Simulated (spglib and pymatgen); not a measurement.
## Li₅CrCl₈ structure problem

```yaml
crystal:
  lattice:
    - [3.60346, -5.05803, 0.00000]
    - [3.60346, 5.05803, 0.00000]
    - [0.00000, 0.00000, 7.20468]
  atoms:
    - { symbol: Li, position: [0.50000, 0.00000, 0.23381] }
    - { symbol: Li, position: [0.50000, 0.00000, 0.76619] }
    - { symbol: Li, position: [0.00000, 0.50000, 0.76619] }
    - { symbol: Li, position: [0.00000, 0.50000, 0.23381] }
    - { symbol: Li, position: [0.50000, 0.50000, 0.00000] }
    - { symbol: Cr, position: [0.50000, 0.50000, 0.50000] }
    - { symbol: Cl, position: [0.26943, 0.26943, 0.26805] }
    - { symbol: Cl, position: [0.73057, 0.73057, 0.73195] }
    - { symbol: Cl, position: [0.73057, 0.73057, 0.26805] }
    - { symbol: Cl, position: [0.26943, 0.26943, 0.73195] }
    - { symbol: Cl, position: [0.26662, 0.73338, 0.50000] }
    - { symbol: Cl, position: [0.73338, 0.26662, 0.50000] }
    - { symbol: Cl, position: [0.25198, 0.74802, 0.00000] }
    - { symbol: Cl, position: [0.74802, 0.25198, 0.00000] }
```

Task: Convert this structure to an XYZ file.

Result: 
```xyz
14
Lattice="3.6035 -5.0580 0.0000 3.6035 5.0580 0.0000 0.0000 0.0000 7.2047" Properties=species:S:1:pos:R:3 pbc="T T T"
Li     1.8017    -2.5290     1.6845
Li     1.8017    -2.5290     5.5202
Li     1.8017     2.5290     5.5202
Li     1.8017     2.5290     1.6845
Li     3.6035     0.0000     0.0000
Cr     3.6035     0.0000     3.6023
Cl     1.9418     0.0000     1.9312
Cl     5.2652     0.0000     5.2735
Cl     5.2652     0.0000     1.9312
Cl     1.9418     0.0000     5.2735
Cl     3.6035     2.3609     3.6023
Cl     3.6035    -2.3609     3.6023
Cl     3.6035     2.5090     0.0000
Cl     3.6035    -2.5090     0.0000
```

Structure: Materials Project mp-23361, relaxed with DFT. Worked out with spglib and pymatgen to 0.01 Å.
